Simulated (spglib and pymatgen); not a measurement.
Space group Fm-3m (No. 225); a = b = c = 11.5936 Å, α = β = γ = 90.00°

```tsv
atom	site	symmetry	x	y	z
Cs	8c	-43m	0.2500	0.2500	0.2500
Rb	4b	m-3m	0.5000	0.5000	0.5000
Tb	4a	m-3m	0.0000	0.0000	0.0000
Cl	24e	4m.m	0.0000	0.0000	0.2289
```

Problem. Do the factor-group analysis of the Γ-point phonons.

Solution. Point group m-3m, 10 atoms in the primitive cell, 30 modes. Γ = A1g + Eg + T1g + 2T2g + 5T1u + T2u. Acoustic: T1u. IR active: 4T1u. Raman active: A1g + Eg + 2T2g. Silent: T1g + T2u. (Labels as in phonopy's character tables, standard setting.)

The structure is the DFT-relaxed one (GGA, GGA+U or r2SCAN) of Materials Project entry mp-1112115. Analysis: spglib and pymatgen, 0.01 Å.
